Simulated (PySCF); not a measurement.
Gas-phase reaction: 2 SiCl3NH2 + 2 NH3 + H2 = 3 Cl2 + 2 SiH2(NH2)2

Energies from PySCF (xtb for GFN2), thermal terms from the rigid-rotor harmonic-oscillator model, ideal gas at 1 bar. † marks an energy on the PBE0/def2-TZVP geometry and frequencies; other levels use their own. CCSD(T) freezes the core. All species are closed-shell singlets. SiCl3NH2, SiH2(NH2)2: computed as isolated molecules; such fragments, hydroxides, amides, oligomers or adducts are transient or little studied in the gas. CCSD(T) isn't extrapolated to the basis-set limit.

PBE/def2-TZVP† gives ΔH°(298 K) = 926 kJ.

**Question.** What do CCSD(T)/def2-SVP†, GFN2-xTB, r2SCAN/def2-TZVP† give?

**Answer.** CCSD(T)/def2-SVP†: 1001 kJ; GFN2-xTB: 519 kJ; r2SCAN/def2-TZVP†: 999 kJ. For scale, ΔH°(298 K) is 926 kJ at this level, 984 kJ at ωB97M-V/def2-TZVP†, and runs from 519 to 1064 kJ over the 20 levels computed.
